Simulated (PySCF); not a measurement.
Gas-phase reaction: 3 CH₃Cl + 3 C₂H₃Cl ⇌ 6 CH₂Cl + C₃H₆ (cyclic)

Method: PySCF energies plus ideal-gas RRHO corrections (1 bar). † marks an energy on the PBE0/def2-TZVP geometry and frequencies; other levels use their own. MP2 freezes the core. 6-31G* has spherical d functions here. Open shells (unrestricted): CH₂Cl (multiplicity 2); the rest are closed-shell singlets. B3LYP is the form with VWN-RPA correlation. CH₂Cl: computed as isolated molecules; such fragments, hydroxides, amides, oligomers or adducts are transient or little studied in the gas. MP2 isn't extrapolated to the basis-set limit. Warning, point group unlike the PBE0 one: CH₂Cl (B3LYP/6-31G*, HF/6-31G*).

B3LYP/6-31G* gives ΔH°(298 K) = 887 kJ.

Task: What do M06-2X/def2-TZVP†, MP2/def2-SVP†, HF/6-31G* give?

Result: M06-2X/def2-TZVP†: 913 kJ; MP2/def2-SVP†: 926 kJ; HF/6-31G*: 616 kJ. For scale, ΔH°(298 K) is 887 kJ at this level, 908 kJ at ωB97M-V/def2-TZVP†, and runs from 616 to 1089 kJ over the 20 levels computed († marks an energy on the PBE0/def2-TZVP geometry).
